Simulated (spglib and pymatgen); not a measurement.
Space group P6₂22 (No. 180); a = 5.499 Å, b = 5.499 Å, c = 7.643 Å, α = 90.00°, β = 90.00°, γ = 120.00°

```
atom  site  symmetry       x       y       z
----  ----  --------  ------  ------  ------
Hf      3c       222  0.5000  0.0000  0.0000
Sn      6i       ..2  0.1675  0.3350  0.0000
```

The cell is strained by -3 % along [100]; perpendicular directions and fractional coordinates are kept.

What space group results, and how do the sites split?

Orthorhombic, point group 222 (order 4, from 12), Pearson symbol oS18. Sites in one of the equivalent settings:

Space group C222 (No. 21); a = 5.3338 Å, b = 9.5242 Å, c = 7.6425 Å, α = β = γ = 90.00°

```json
[
 {"atom": "Hf", "site": "4k", "symmetry": "..2", "x": "0.2500", "y": "0.2500", "z": "0.3333"},
 {"atom": "Hf", "site": "2b", "symmetry": "222", "x": "0.0000", "y": "0.5000", "z": "0.0000"},
 {"atom": "Sn", "site": "8l", "symmetry": "1", "x": "0.2513", "y": "0.0838", "z": "0.6667"},
 {"atom": "Sn", "site": "4g", "symmetry": ".2.", "x": "0.0000", "y": "0.1675", "z": "0.0000"}
]
```

Coordinates from mp-1079810 of the Materials Project (computed, not measured). Worked out with spglib and pymatgen to 0.01 Å.
